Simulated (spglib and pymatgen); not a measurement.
```cif
data_Ga2Gd
_chemical_formula_sum 'Gd1 Ga2'
_space_group_name_H-M_alt 'P6/mmm'
_space_group_IT_number 191
_space_group_name_Hall '-P 6 2'
_cell_length_a 4.19796
_cell_length_b 4.19796
_cell_length_c 4.18047
_cell_angle_alpha 90.000
_cell_angle_beta 90.000
_cell_angle_gamma 120.000
loop_
_atom_site_label
_atom_site_type_symbol
_atom_site_symmetry_multiplicity
_atom_site_Wyckoff_symbol
_atom_site_fract_x
_atom_site_fract_y
_atom_site_fract_z
_atom_site_occupancy
Gd1 Gd 1 a 0.00000 0.00000 0.00000 1
Ga1 Ga 2 d 0.33333 0.66667 0.50000 1
```

**Question.** What layers does a cut along (101) meet, and what is the surface unit cell?

**Answer.** Surface mesh 4.198 Å × 5.924 Å, angle 110.7°, area 23.26 Å². The stacking repeats (up to a lateral shift) every 2.743 Å. Layers (atoms within 0.1 Å grouped), per mesh:

| layer | height (Å) | atoms | gap to next (Å) |
|---|---|---|---|
| 1 | 0.00 | Ga | 0.46 |
| 2 | 0.46 | Gd | 0.46 |
| 3 | 0.91 | Ga | 1.83 |

The structure is the DFT-relaxed one (GGA, GGA+U or r2SCAN) of Materials Project entry mp-19773. By spglib and pymatgen, symprec 0.01 Å.
